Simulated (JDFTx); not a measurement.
An input for a modified build of JDFTx (Fe(100), CANDLE, water, 1 M KCl; bohr, hartree) and the course of its log:

```
lattice \
  5.4103614838 0.0000000000 0.0000000000 \
  0.0000000000 5.4103614838 0.0000000000 \
  0.0000000000 0.0000000000 41.0070569044
coords-type Lattice
ion Fe 0.0000000000 0.0000000000 -0.1319373270 0
ion Fe 0.5000000000 0.5000000000 -0.0659686640 0
ion Fe 0.0000000000 0.0000000000 0.0000000000 0
ion Fe 0.5000000000 0.5000000000 0.0659686640 0
ion Fe 0.0000000000 0.0000000000 0.1319373270 0
ion-species pseudo/fe_pbe_v1.5.upf
elec-cutoff 20 100
elec-ex-corr gga-PBE
coulomb-interaction Slab 001
coulomb-truncation-embed 0 0 0
kpoint-folding 10 10 1
elec-smearing Fermi 0.004
elec-n-bands 56
spintype z-spin
elec-initial-magnetization 12 no
initial-magnetic-moments Fe 2.4 2.4 2.4 2.4 2.4
elec-initial-charge +0.0819
electronic-scf nIterations 100 energyDiffThreshold 1e-08 mixFraction 0.3
fluid LinearPCM
pcm-variant CANDLE
fluid-solvent H2O
fluid-cation K+ 1
fluid-anion Cl- 1
fluid-minimize nIterations 400 knormThreshold 1e-11
wavefunction read f0.wfns
elec-initial-eigenvals f0.eigenvals
fluid-initial-state f0.fluidState
dump-name f0_q0.$VAR
dump End State Ecomponents EigStats BandEigs Forces ElecDensity IonicPositions Fillings Kpoints Dtot FluidDebug BoundCharge FluidDensity
```

```
[one cycle in 5 is shown, and the last three; fluid-solver lines are left out]
	FillingsUpdate:  mu: -0.070619099  nElectrons: 80.081900  magneticMoment: [ Abs: 14.04386  Tot: +13.43675 ]
SCF: Cycle:  0   F: -621.082803493370761   dF: +7.765e-01   |Residual|: 3.440e-01   |deigs|: 1.573e-03
	FillingsUpdate:  mu: -0.109209259  nElectrons: 80.081900  magneticMoment: [ Abs: 14.06785  Tot: +13.40467 ]
SCF: Cycle:  5   F: -621.859969096381747   dF: -6.884e-03   |Residual|: 1.955e-02   |deigs|: 3.968e-03
	FillingsUpdate:  mu: -0.122329820  nElectrons: 80.081900  magneticMoment: [ Abs: 14.03208  Tot: +13.42795 ]
SCF: Cycle: 10   F: -621.861364351204543   dF: -3.802e-05   |Residual|: 2.719e-03   |deigs|: 1.344e-03
	FillingsUpdate:  mu: -0.124175713  nElectrons: 80.081900  magneticMoment: [ Abs: 14.05046  Tot: +13.44428 ]
SCF: Cycle: 15   F: -621.861440670952561   dF: -5.164e-06   |Residual|: 8.483e-04   |deigs|: 5.638e-04
	FillingsUpdate:  mu: -0.123076785  nElectrons: 80.081900  magneticMoment: [ Abs: 14.04969  Tot: +13.44607 ]
SCF: Cycle: 20   F: -621.861450010481462   dF: +2.962e-07   |Residual|: 4.299e-04   |deigs|: 3.014e-04
	FillingsUpdate:  mu: -0.122562102  nElectrons: 80.081900  magneticMoment: [ Abs: 14.04814  Tot: +13.44449 ]
SCF: Cycle: 25   F: -621.861450887105320   dF: +1.599e-08   |Residual|: 1.869e-04   |deigs|: 1.299e-04
	FillingsUpdate:  mu: -0.122545294  nElectrons: 80.081900  magneticMoment: [ Abs: 14.04792  Tot: +13.44424 ]
SCF: Cycle: 30   F: -621.861450973379988   dF: -1.490e-08   |Residual|: 4.118e-05   |deigs|: 6.882e-05
	FillingsUpdate:  mu: -0.122550306  nElectrons: 80.081900  magneticMoment: [ Abs: 14.04791  Tot: +13.44422 ]
SCF: Cycle: 35   F: -621.861450976612105   dF: -3.016e-08   |Residual|: 2.814e-05   |deigs|: 1.959e-05
	FillingsUpdate:  mu: -0.122559780  nElectrons: 80.081900  magneticMoment: [ Abs: 14.04791  Tot: +13.44422 ]
SCF: Cycle: 40   F: -621.861450970727674   dF: -3.828e-09   |Residual|: 6.828e-05   |deigs|: 1.389e-05
	FillingsUpdate:  mu: -0.122567149  nElectrons: 80.081900  magneticMoment: [ Abs: 14.04791  Tot: +13.44421 ]
SCF: Cycle: 45   F: -621.861450973280171   dF: -6.495e-08   |Residual|: 5.351e-05   |deigs|: 6.764e-05
	FillingsUpdate:  mu: -0.122552582  nElectrons: 80.081900  magneticMoment: [ Abs: 14.04792  Tot: +13.44421 ]
SCF: Cycle: 50   F: -621.861450909445580   dF: +4.494e-09   |Residual|: 1.565e-04   |deigs|: 4.296e-05
	FillingsUpdate:  mu: -0.122535554  nElectrons: 80.081900  magneticMoment: [ Abs: 14.04790  Tot: +13.44421 ]
SCF: Cycle: 55   F: -621.861450974401123   dF: -5.312e-08   |Residual|: 4.449e-05   |deigs|: 6.700e-05
	FillingsUpdate:  mu: -0.122549434  nElectrons: 80.081900  magneticMoment: [ Abs: 14.04790  Tot: +13.44419 ]
SCF: Cycle: 60   F: -621.861450906135246   dF: +1.062e-08   |Residual|: 1.553e-04   |deigs|: 1.673e-05
	FillingsUpdate:  mu: -0.122550247  nElectrons: 80.081900  magneticMoment: [ Abs: 14.04788  Tot: +13.44418 ]
SCF: Cycle: 65   F: -621.861450951885217   dF: -3.105e-08   |Residual|: 1.124e-04   |deigs|: 2.774e-05
	FillingsUpdate:  mu: -0.122540158  nElectrons: 80.081900  magneticMoment: [ Abs: 14.04788  Tot: +13.44416 ]
SCF: Cycle: 70   F: -621.861450970144233   dF: -1.211e-07   |Residual|: 7.728e-05   |deigs|: 2.613e-05
	FillingsUpdate:  mu: -0.122554765  nElectrons: 80.081900  magneticMoment: [ Abs: 14.04788  Tot: +13.44417 ]
SCF: Cycle: 75   F: -621.861450842376712   dF: +1.293e-07   |Residual|: 2.185e-04   |deigs|: 1.475e-05
	FillingsUpdate:  mu: -0.122558040  nElectrons: 80.081900  magneticMoment: [ Abs: 14.04788  Tot: +13.44416 ]
SCF: Cycle: 80   F: -621.861450856837223   dF: +1.062e-07   |Residual|: 1.821e-04   |deigs|: 2.023e-05
	FillingsUpdate:  mu: -0.122549307  nElectrons: 80.081900  magneticMoment: [ Abs: 14.04787  Tot: +13.44414 ]
SCF: Cycle: 85   F: -621.861450919044387   dF: +4.813e-08   |Residual|: 1.434e-04   |deigs|: 2.250e-05
	FillingsUpdate:  mu: -0.122545017  nElectrons: 80.081900  magneticMoment: [ Abs: 14.04787  Tot: +13.44414 ]
SCF: Cycle: 90   F: -621.861450948557035   dF: +2.367e-08   |Residual|: 1.066e-04   |deigs|: 1.634e-05
	FillingsUpdate:  mu: -0.122555804  nElectrons: 80.081900  magneticMoment: [ Abs: 14.04788  Tot: +13.44415 ]
SCF: Cycle: 95   F: -621.861450974743889   dF: -4.921e-08   |Residual|: 4.929e-05   |deigs|: 2.214e-05
	FillingsUpdate:  mu: -0.122558723  nElectrons: 80.081900  magneticMoment: [ Abs: 14.04788  Tot: +13.44415 ]
SCF: Cycle: 97   F: -621.861450843825651   dF: +1.053e-07   |Residual|: 1.764e-04   |deigs|: 1.904e-05
	FillingsUpdate:  mu: -0.122548396  nElectrons: 80.081900  magneticMoment: [ Abs: 14.04788  Tot: +13.44415 ]
SCF: Cycle: 98   F: -621.861450969374573   dF: -1.255e-07   |Residual|: 6.969e-05   |deigs|: 1.457e-05
	FillingsUpdate:  mu: -0.122536675  nElectrons: 80.081900  magneticMoment: [ Abs: 14.04788  Tot: +13.44415 ]
SCF: Cycle: 99   F: -621.861450927078863   dF: +4.230e-08   |Residual|: 1.206e-04   |deigs|: 1.551e-05
SCF: None of the convergence criteria satisfied after 100 iterations.
IonicMinimize: Iter:   0  F: -621.861450927078863  |grad|_K:  0.000e+00
IonicMinimize: Converged (|grad|_K<1.000000e-04).
```

This run gave no converged result. The loop ran out of cycles short of its threshold. It has stalled and not diverged: the last ten energies span 2e-07 Ha, so the total is near its end, but levels, forces and charges aren't shown converged.
